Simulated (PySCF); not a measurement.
Gas-phase reaction: AuCl ⇌ Au + Cl

Method: PySCF energies plus ideal-gas RRHO corrections (1 bar). † marks an energy on the PBE0/def2-TZVP geometry and frequencies; other levels use their own. Open shells (unrestricted): Au (multiplicity 2), Cl (multiplicity 2, electronic degeneracy 6); the rest are closed-shell singlets. Spin-orbit splitting is ignored; it lowers the true energy and changes the entropy of Cl. Au: scalar-relativistic def2 core potential, no spin-orbit coupling. The harmonic model lacks anharmonicity and excited electronic states, which grow with temperature; levels with a mode under 35 cm⁻¹ are left out.

```tsv
level	ΔE electronic, kJ	ΔH°(298 K), kJ	ΔS°(298 K), J/K	ΔG°(1200 K), kJ
BLYP/def2-TZVP†	261	262	97	142
M06-2X/def2-TZVP†	255	255	97	136
PBE/def2-SVP	285	286	96	167
PBE0/def2-QZVP†	278	279	97	159
PBE0/def2-TZVP	272	273	97	153
LDA/def2-TZVP†	354	354	97	235
```
ΔH° is lowest at M06-2X/def2-TZVP† and highest at LDA/def2-TZVP†. No reference value is set beside these.
